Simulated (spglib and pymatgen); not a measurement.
This cell was written in a non-standard basis with a shifted origin.

```
CELL_PARAMETERS angstrom
     -4.82578     0.00000     0.00000
      0.00000    -4.82578     0.00000
      4.82578    -4.82578     4.82578
ATOMIC_POSITIONS crystal
  In 0.75890 0.16526 0.13876
  N  0.75890 0.16526 0.63876
  Tb 0.75890 0.66526 0.63876
  Tb 0.25890 0.16526 0.63876
  Tb 0.25890 0.66526 0.13876
```

**Question.** What is the symmetry of this crystal? Give space group, standard cell and sites.

**Answer.** Cubic, point group m-3m, Pearson symbol cP5, anti-perovskite structure; the primitive cell holds 5 atoms. Sites, in one of the equivalent choices of origin:

Space group Pm-3m (No. 221); a = 4.8258 Å, b = 4.8258 Å, c = 4.8258 Å, α = 90.00°, β = 90.00°, γ = 90.00°

```csv
atom,site,symmetry,x,y,z
Tb,3c,4/mm.m,0.0000,0.5000,0.5000
In,1a,m-3m,0.0000,0.0000,0.0000
N,1b,m-3m,0.5000,0.5000,0.5000
```

The structure is the DFT-relaxed one (GGA, GGA+U or r2SCAN) of Materials Project entry mp-19769. Worked out with spglib and pymatgen to 0.01 Å.
